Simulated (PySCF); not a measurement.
Ligand exchange on a metal centre used in film growth or etching (Zr OH-NH2). All species are isolated molecules in the gas phase. One relaxed conformer stands for each flexible species; it need not be the lowest.

These are TPSSh-D3(BJ)/def2-TZVP // PBE-D3(BJ)/def2-SVP (PySCF) values and carry that method's errors. 

```tsv
species	charge on the central atom (Mulliken) (e)	HOMO–LUMO gap (eV)	mean distance from the central atom to its bonded neighbours (Å)	HOMO (eV)
0 of 4 OH replaced by NH2 ([Zr(OH)4])	1.85	7.31	1.939	-7.51
1 of 4 OH replaced by NH2	1.79	…	…	-6.17
2 of 4 OH replaced by NH2 ([Zr(OH)2(NH2)2])	1.76	…	2.004	-5.92
3 of 4 OH replaced by NH2	1.75	…	2.030	-5.92
4 of 4 OH replaced by NH2	1.72	5.58	2.059	…
```

Question: Some entries are withheld; supply them.

Answer: 
- 1 of 4 OH replaced by NH2, HOMO–LUMO gap (eV): 5.89
- 1 of 4 OH replaced by NH2, mean distance from the central atom to its bonded neighbours (Å): 1.975
- 2 of 4 OH replaced by NH2 ([Zr(OH)2(NH2)2]), HOMO–LUMO gap (eV): 5.62
- 3 of 4 OH replaced by NH2, HOMO–LUMO gap (eV): 5.68
- 4 of 4 OH replaced by NH2, HOMO (eV): -5.93
